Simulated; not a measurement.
Molecule: MoF$_{2}$, net charge 0, quintet state. The spin state was set by rule; other spins were not relaxed. 
Geometry from a B3LYP-D3(BJ)/def2-TZVP optimisation:
SMILES: [F][Mo][F]
```xyz
3

Mo     0.0024     0.0079    -0.2140
F      1.7355     0.0001     0.5193
F     -1.7466    -0.0368     0.4792
```
Charge 0, spin multiplicity 5.

Total electronic energies in hartree. Cores are frozen in the correlated levels unless marked. UHF or UKS for open shells. No spin-orbit coupling. Frozen are the shells of the preceding noble gas and the d and f shells that filled before the atom's block. In def2 rows, elements after Kr have scalar-relativistic effective core potentials. STO-3G rows are all-electron and non-relativistic. Basis-set limits of correlation are two-point, X^-3; Hartree-Fock from the larger set. [CCSD(T)-MP2]/basis is that difference in the basis named.

```json
[
 {"level": "r2SCAN/def2-TZVPD", "program": "unnamed code", "energy (Eh)": "-267.98231"},
 {"level": "B97M-V/def2-TZVPD", "program": "unnamed code", "energy (Eh)": "…"},
 {"level": "r2SCANh/def2-TZVPD", "program": "unnamed code", "energy (Eh)": "-267.95089"},
 {"level": "B2GP-PLYP-D4/def2-TZVPD", "program": "unnamed code + dftd4", "energy (Eh)": "…"},
 {"level": "B2PLYP/def2-TZVPD", "program": "unnamed code", "energy (Eh)": "…"},
 {"level": "MP2/STO-3G", "program": "unnamed code", "energy (Eh)": "-4132.17321"},
 {"level": "SCS-MP2/def2-SVPD", "program": "unnamed code", "energy (Eh)": "-266.80383"},
 {"level": "RI-MP2/CBS(def2-TZVPPD,def2-QZVPPD)+[CCSD(T)-MP2]/def2-SVPD", "program": "unnamed code", "energy (Eh)": "-267.3671"},
 {"level": "RI-MP2/CBS(def2-TZVPPD,def2-QZVPPD)+[CCSD(T)-MP2]/def2-TZVPPD", "program": "unnamed code", "energy (Eh)": "-267.3715"}
]
```

Q: Some entries are withheld; supply them.

A: 
- B97M-V/def2-TZVPD, energy (Eh): -267.95444
- B2GP-PLYP-D4/def2-TZVPD, energy (Eh): -267.65834
- B2PLYP/def2-TZVPD, energy (Eh): -267.73509
